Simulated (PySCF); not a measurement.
Gas-phase reaction: 6 B + 3 NH3 + 3 NH = 2 borazine

Energies from PySCF (xtb for GFN2), thermal terms from the rigid-rotor harmonic-oscillator model, ideal gas at 1 bar. † marks an energy on the PBE0/def2-TZVP geometry and frequencies; other levels use their own. MP2 freezes the core. 6-31G* has spherical d functions here. Open shells (unrestricted): B (multiplicity 2), NH (multiplicity 3); the rest are closed-shell singlets. GFN2 has no spin-polarisation term. Spin-orbit splitting is ignored; it lowers the true energy and changes the entropy of B. B3LYP is the form with VWN-RPA correlation. MP2 isn't extrapolated to the basis-set limit.

| level | ΔH°(298 K), kJ |
|---|---|
| B3LYP/6-31G* | … |
| GFN2-xTB | -7386 |
| HF/6-31G* | -4462 |
| M06-2X/def2-TZVP† | … |
| MP2/def2-TZVPP† | … |
| r2SCAN/def2-TZVP† | -5473 |

Problem. What belongs in the gaps?

Solution. 
- B3LYP/6-31G*, ΔH°(298 K), kJ: -5456
- M06-2X/def2-TZVP†, ΔH°(298 K), kJ: -5509
- MP2/def2-TZVPP†, ΔH°(298 K), kJ: -5490
